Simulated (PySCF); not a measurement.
Isopropanol, SMILES CC(C)O (C3H8O), PBE0/def2-SVP optimised geometry.

```
12

C     -1.40     0.21     0.00
C      0.12     0.21     0.00
C      0.70    -1.19     0.00
O      0.63     0.86    -1.14
H     -1.80    -0.30     0.89
H     -1.78    -0.30    -0.90
H     -1.79     1.24     0.00
H      0.47     0.73     0.92
H      0.37    -1.74    -0.89
H      1.80    -1.15    -0.02
H      0.39    -1.75     0.90
H      0.27     1.75    -1.16
```

Density from PBE0/def2-TZVP in PySCF at that geometry.

Minimum of the electron density along straight lines between bonded atoms, close to the bond critical point (lines longer than 1.1 times the sum of covalent radii, or with two minima, are not listed):

```tsv
bond	length / Å	ρ at the minimum / e bohr⁻³	∇²ρ there / e bohr⁻⁵	position (fraction from the first atom)
C1–C2	1.522	0.254	-0.65	0.50
C2–C3	1.515	0.257	-0.67	0.51
C2–O4	1.411	0.265	___	0.35
C1–H5	1.101	0.271	-0.91	0.64
C1–H6	1.101	0.271	-0.91	0.64
C1–H7	1.103	0.269	-0.89	0.64
C2–H8	1.111	0.275	-0.94	0.64
C3–H9	1.101	0.271	-0.91	0.64
C3–H10	1.100	0.273	-0.92	0.64
C3–H11	1.100	0.271	-0.91	0.64
O4–H12	0.962	___	___	0.80
```

### Question
What belongs in the gaps?

### Answer

- C2–O4, ∇²ρ there / e bohr⁻⁵: -0.61
- O4–H12, ρ at the minimum / e bohr⁻³: 0.364
- O4–H12, ∇²ρ there / e bohr⁻⁵: -2.45
